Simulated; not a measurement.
Breaking a bond: SMILES C=S (CH₂S). The C1–S4 bond (C1 also carries H, H; S4 carries nothing else) is pulled apart rigidly from the PBE0/def2-TZVP optimised geometry. Each curve is given relative to its own lowest point near equilibrium.

```csv
R / Å,A,B,C
1.20,190.7,189.8,183.9
1.27,114.4,113.0,109.1
1.35,58.1,56.5,54.2
1.43,24.8,23.3,22.2
1.51,7.3,6.3,5.9
1.54,3.7,2.9,2.7
1.60,0.2,0.0,0.0
1.64,0.0,0.3,0.4
1.69,1.7,2.6,2.7
1.76,6.6,8.5,8.5
1.86,17.1,20.6,20.3
1.96,29.8,34.9,34.3
2.19,60.0,69.7,68.3
2.41,85.0,99.0,97.8
2.67,106.3,126.5,126.1
2.89,117.2,144.1,143.8
3.17,124.2,156.9,159.0
3.52,127.7,162.9,169.3
3.90,129.1,165.6,174.8
4.35,129.7,167.1,178.2
4.75,129.8,167.7,179.9
5.69,129.7,168.4,181.5
```

Energies in kcal/mol.

Problem. Match the curves with the methods SC NEVPT2 on CASSCF(12,10)/cc-pVTZ, frozen core; CCSD on RHF/cc-pVTZ, frozen core; restricted B3LYP/cc-pVTZ.

Solution. A is NEVPT2; B is RCCSD; C is RKS-B3LYP.

The T1 diagnostic of CCSD on the restricted reference of RCCSD exceeds 0.045 at 1.96 to 2.89 Å. The restricted form behind RKS-B3LYP keeps the bonding electrons paired and can't separate into open-shell fragments.
